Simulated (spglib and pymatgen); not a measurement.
The cell below is in an arbitrary setting: basis, origin, orientation and order of atoms are not standard.

```cif
data_Sb4V6
_chemical_formula_sum 'Sb4 V6'
_space_group_name_H-M_alt 'P 1'
_space_group_IT_number 1
_cell_length_a 5.50509
_cell_length_b 7.48417
_cell_length_c 5.50509
_cell_angle_alpha 68.421
_cell_angle_beta 120.000
_cell_angle_gamma 90.000
loop_
_space_group_symop_operation_xyz
  'x, y, z'
loop_
_atom_site_label
_atom_site_type_symbol
_atom_site_fract_x
_atom_site_fract_y
_atom_site_fract_z
_atom_site_occupancy
Sb1 Sb 0.20021 0.25971 0.32090 1
Sb2 Sb 0.97884 0.92382 0.87816 1
Sb3 Sb 0.41969 0.60127 0.75986 1
Sb4 Sb 0.64106 0.93716 0.20260 1
V1 V 0.91279 0.59734 0.74606 1
V2 V 0.91279 0.59734 0.27069 1
V3 V 0.70711 0.26364 0.33470 1
V4 V 0.18248 0.26364 0.81007 1
V5 V 0.43742 0.59734 0.27069 1
V6 V 0.70711 0.26364 0.81007 1
```

Q: Determine the space group and list the independent atoms.

A: Trigonal, point group -3m, Pearson symbol hR10; the primitive cell holds 10 atoms. Sites, in one of the equivalent choices of origin:

Space group R-3m, hexagonal axes (No. 166); a = 5.505 Å, b = 5.505 Å, c = 20.327 Å, α = 90.00°, β = 90.00°, γ = 120.00°

```json
[
 {"atom": "V", "site": "18h", "symmetry": ".m", "x": "0.0164", "y": "0.5082", "z": "0.1110"},
 {"atom": "Sb", "site": "6c", "symmetry": "3m", "x": "0.0000", "y": "0.0000", "z": "0.1097"},
 {"atom": "Sb", "site": "6c", "symmetry": "3m", "x": "0.0000", "y": "0.0000", "z": "0.3311"}
]
```

Coordinates from mp-29617 of the Materials Project (computed, not measured). Analysis: spglib and pymatgen, 0.01 Å.
